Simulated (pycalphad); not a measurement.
All values are pycalphad results on the COST 507 light-alloy database (1999) (1 atm), not direct measurements. The database dates from 1999; later assessments differ in places, in temperatures and in the compounds included. Amounts are mole fractions of atoms.

Question: Give the equilibrium state of Zr-43.42Sn (wt.%) at 1325 K.

Answer: 
```
T = 1325.00 K, P = 101325 Pa, N = 1 mol of atoms
G = -171428 J/mol, H = -53797 J/mol, S = 88.78 J/(mol K)  (SER reference)
chemical potentials (J/mol): Zr -85789, Sn -316623
phase             fraction      x(Zr)      x(Sn)
SN3ZR5              0.9771     0.6250     0.3750
SNZR4               0.0229     0.8000     0.2000
```

Question: Give the equilibrium state of Zr-43.42Sn (wt.%) at 1700 K.

Answer: SN3ZR5, fraction 0.984, with 43.8 Sn wt.%; bcc, fraction 0.016, with 15.9 Sn wt.%.

Database names, with the compositions (at.%) that they take in these runs: SN3ZR5: Zr 62 Sn 38; SNZR4: Zr 80 Sn 20.
